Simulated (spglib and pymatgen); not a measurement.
## NaInI$_{4}$: one structure

Space group P2₁/c (No. 14); a = 8.622 Å, b = 7.821 Å, c = 15.725 Å, α = γ = 90.00°, β = 92.82°

| atom | site | symmetry | x | y | z |
|---|---|---|---|---|---|
| Na | 4e | 1 | 0.1494 | 0.0036 | 0.3731 |
| In | 4e | 1 | 0.2971 | 0.6878 | 0.1008 |
| I | 4e | 1 | 0.6826 | 0.1697 | 0.0564 |
| I | 4e | 1 | 0.1908 | 0.3572 | 0.0719 |
| I | 4e | 1 | 0.0577 | 0.8431 | 0.1835 |
| I | 4e | 1 | 0.4368 | 0.2062 | 0.2999 |

Q: Which reflections appear in the electron diffraction pattern down [011]?

A: one of each Friedel pair, out to 0.55 1/Å (kinematic intensities, thin crystal, no double diffraction; above 0.5 % of the strongest):

| hkl | g (1/Å) | d (Å) | I (%) |
|---|---|---|---|
| 0 1 -1 | 0.143 | 7.001 | 3.4 |
| 1 1 -1 | 0.182 | 5.491 | 1.0 |
| 200 | 0.232 | 4.306 | 6.3 |
| 2 1 -1 | 0.270 | 3.704 | 7.4 |
| 1 2 -2 | 0.306 | 3.268 | 4.6 |
| 1 -2 2 | 0.311 | 3.218 | 0.8 |
| 300 | 0.348 | 2.870 | 2.3 |
| 2 2 -2 | 0.364 | 2.746 | 0.8 |
| 2 -2 2 | 0.372 | 2.687 | 26 |
| 3 1 -1 | 0.374 | 2.677 | 26 |
| 1 3 -3 | 0.442 | 2.265 | 100 |
| 1 -3 3 | 0.446 | 2.240 | 3.6 |
| 3 -2 2 | 0.455 | 2.196 | 4.6 |
| 2 -3 3 | 0.492 | 2.033 | 4.4 |
| 4 2 -2 | 0.540 | 1.852 | 1.6 |
| 3 3 -3 | 0.546 | 1.830 | 1.9 |

Structure: Materials Project mp-28570, relaxed with DFT. Worked out with spglib and pymatgen to 0.01 Å.
